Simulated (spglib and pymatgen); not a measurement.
```cif
data_Si4Zn92Zr24
_chemical_formula_sum 'Zr24 Zn92 Si4'
_space_group_name_H-M_alt 'Fm-3m'
_space_group_IT_number 225
_space_group_name_Hall '-F 4 2 3'
_cell_length_a 12.28446
_cell_length_b 12.28446
_cell_length_c 12.28446
_cell_angle_alpha 90.000
_cell_angle_beta 90.000
_cell_angle_gamma 90.000
loop_
_atom_site_label
_atom_site_type_symbol
_atom_site_symmetry_multiplicity
_atom_site_Wyckoff_symbol
_atom_site_fract_x
_atom_site_fract_y
_atom_site_fract_z
_atom_site_occupancy
Zr1 Zr 24 e 0.00000 0.00000 0.28828 1
Zn1 Zn 32 f 0.12400 0.12400 0.12400 1
Zn2 Zn 24 d 0.00000 0.25000 0.25000 1
Zn3 Zn 32 f 0.33438 0.33438 0.33438 1
Zn4 Zn 4 a 0.00000 0.00000 0.00000 1
Si1 Si 4 b 0.50000 0.50000 0.50000 1
```

Problem. What layers does a cut along (111) meet, and what is the surface unit cell?

Solution. Surface mesh 8.686 Å × 8.686 Å, angle 120.0°, area 65.35 Å². The stacking repeats (up to a lateral shift) every 7.092 Å. Layers (atoms within 0.1 Å grouped), per mesh:

| layer | height (Å) | atoms | gap to next (Å) |
|---|---|---|---|
| 1 | 0.00 | Zn3 | 0.88 |
| 2 | 0.88 | Zn6 | 0.88 |
| 3 | 1.76 | Zn3 | 1.17 |
| 4 | 2.92 | Zr3 | 0.33 |
| 5 | 3.25 | Zn3 | 0.27 |
| 6 | 3.52 | Zn | 0.91 |
| 7 | 4.43 | Si Zn3 | 0.91 |
| 8 | 5.33 | Zn | 0.27 |
| 9 | 5.60 | Zn3 | 0.33 |
| 10 | 5.93 | Zr3 | 1.17 |

Structure: Materials Project mp-1207426, relaxed with DFT. (spglib and pymatgen; tolerance 0.01 Å.)
